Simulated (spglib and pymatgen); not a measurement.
PrYAl$_{6}$ structure problem

Data:

```
CELL_PARAMETERS angstrom
      6.43104     0.00000     0.00000
     -3.21552     5.56944     0.00000
      0.00000     0.00000     4.59235
ATOMIC_POSITIONS crystal
  Pr 0.66667 0.33333 0.00000
  Y  0.33333 0.66667 0.50000
  Al 0.27963 0.13981 0.50000
  Al 0.86019 0.72037 0.50000
  Al 0.86019 0.13981 0.50000
  Al 0.71475 0.85737 0.00000
  Al 0.14263 0.28525 0.00000
  Al 0.14263 0.85737 0.00000
```

### Question
What is the symmetry of this crystal? Give space group, standard cell and sites.

### Answer
Hexagonal, point group -6m2, Pearson symbol hP8; the primitive cell holds 8 atoms. Sites, in one of the equivalent choices of origin:

Space group P-6m2 (No. 187); a = b = 6.431 Å, c = 4.592 Å, α = β = 90.00°, γ = 120.00°

```tsv
atom	site	symmetry	x	y	z
Pr	1e	-6m2	0.6667	0.3333	0.0000
Y	1d	-6m2	0.3333	0.6667	0.5000
Al	3k	mm2	0.2796	0.1398	0.5000
Al	3j	mm2	0.1426	0.2853	0.0000
```

Structure: Materials Project mp-1219715, relaxed with DFT. By spglib and pymatgen, symprec 0.01 Å.
